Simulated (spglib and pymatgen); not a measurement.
## HoBiTe3: a form to analyse

A powder of HoBiTe₃ is trigonal.

Simulated powder pattern, Mo Kα, λ = 0.71073 Å (kinematic, ideal powder, no thermal factors, no anomalous dispersion; the 18 strongest lines at most, above 1 %, up to 2θ = 45°):

```
2θ (°)  I/Imax (%)
------  ----------
3.85           8.9
7.71            11
12.50          100
14.87          6.6
16.77           37
17.79          9.1
18.60           40
19.93          7.7
20.16          6.6
22.47           22
23.33          6.0
25.15           12
26.97           13
29.33           20
29.96          8.0
31.46           12
32.51          7.9
39.89          7.5
```

Problem. Assign Miller indices and find the cell.

Solution. Centring R, a = b = 4.3974 Å, c = 31.7064 Å, α = β = 90.00°, γ = 120.00°. Lines: 3.85° (0003), 7.71° (0006), 12.50° (0 1 -1 5), 14.87° (0 1 -1 8), 16.77° (1 0 -1 10), 17.79° (0 1 -1 11), 18.60° (1 1 -2 0), 19.93° (1 0 -1 13), 20.16° (1 1 -2 6), 22.47° (2 0 -2 5), 23.33° (1 0 -1 16), 25.15° (0 2 -2 10), 26.97° (1 1 -2 15), 29.33° (1 2 -3 5), 29.96° (1 1 -2 18), 31.46° (2 1 -3 10), 32.51° (3 0 -3 0), 39.89° (3 1 -4 5). The structure behind the pattern has space group R3m, hexagonal axes (No. 160); the lines alone need not fix it.

The structure is the DFT-relaxed one (GGA, GGA+U or r2SCAN) of Materials Project entry mp-1223843. By spglib and pymatgen, symprec 0.01 Å.
